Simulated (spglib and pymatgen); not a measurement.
```cif
data_In2Ni4Tb4
_chemical_formula_sum 'Tb4 In2 Ni4'
_space_group_name_H-M_alt 'Cmmm'
_space_group_IT_number 65
_space_group_name_Hall '-C 2 2'
_cell_length_a 3.86053
_cell_length_b 14.19712
_cell_length_c 3.70482
_cell_angle_alpha 90.000
_cell_angle_beta 90.000
_cell_angle_gamma 90.000
loop_
_atom_site_label
_atom_site_type_symbol
_atom_site_symmetry_multiplicity
_atom_site_Wyckoff_symbol
_atom_site_fract_x
_atom_site_fract_y
_atom_site_fract_z
_atom_site_occupancy
Tb1 Tb 4 j 0.50000 0.13729 0.50000 1
In1 In 2 a 0.00000 0.00000 0.00000 1
Ni1 Ni 4 i 0.00000 0.20042 0.00000 1
```

Task: Decompose the zone-centre vibrations into irreducible representations and say which are IR or Raman active.

Result: Point group mmm, 5 atoms in the primitive cell, 15 modes. Γ = 2Ag + 2B1g + 2B3g + 3B1u + 3B2u + 3B3u. Acoustic: B1u + B2u + B3u. IR active: 2B1u + 2B2u + 2B3u. Raman active: 2Ag + 2B1g + 2B3g. Silent: none. (Labels as in phonopy's character tables, standard setting.)

Structure: Materials Project mp-1068164, relaxed with DFT. Analysis: spglib and pymatgen, 0.01 Å.
